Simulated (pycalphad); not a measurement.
Computed with pycalphad from the COST 507 light-alloy database (1999), at 1 atm. No gas phase is included, though pure Al would boil below 2777 °C. The database dates from 1999; later assessments differ in places, in temperatures and in the compounds included. Diffusion is slow at the low end, where real alloys seldom reach equilibrium.

Molar enthalpy of Ta-3.107Al (wt.%) in equilibrium (SER reference):

| T (°C) | H (kJ/mol) | phases |
|---|---|---|
| 2777 | 101.58 | liquid |
| 2702 | 98.59 | liquid |
| 2627 | 92.54 | liquid + bcc |
| 2477 | 79.64 | liquid + bcc |
| 2327 | 70.18 | liquid + bcc |
| 2177 | 61.93 | bcc + liquid |
| 2027 | 53.77 | bcc + liquid |
| 1952 | 43.42 | bcc + SIGMA |
| 1877 | 40.73 | bcc + SIGMA |
| 1727 | 35.57 | bcc + SIGMA |
| 1577 | 30.62 | SIGMA + bcc |
| 1427 | 25.83 | SIGMA + bcc |
| 1277 | 21.14 | SIGMA + bcc |
| 1127 | 16.53 | SIGMA + bcc |
| 977 | 12.01 | SIGMA + bcc |
| 827 | 7.55 | SIGMA + bcc |
| 677 | 3.15 | SIGMA + bcc |
| 527 | -1.16 | SIGMA + bcc |
| 377 | -5.32 | SIGMA + bcc |
| 227 | -9.34 | SIGMA + bcc |

Cooling from 2702 °C to 1952 °C, across the freezing range, releases 55.2 kJ/mol, or 359 J/g. The slope is 40 J/(mol K) in the liquid and 36 J/(mol K) just below the solidus, where it includes any heat of precipitation. Liquidus 2666 °C, solidus 1997 °C. Changes were sought between steps of 75 K, so a narrower field can be missed.

Database names, with the compositions (at.%) that they take in these runs: SIGMA: Ta 72 Al 27.
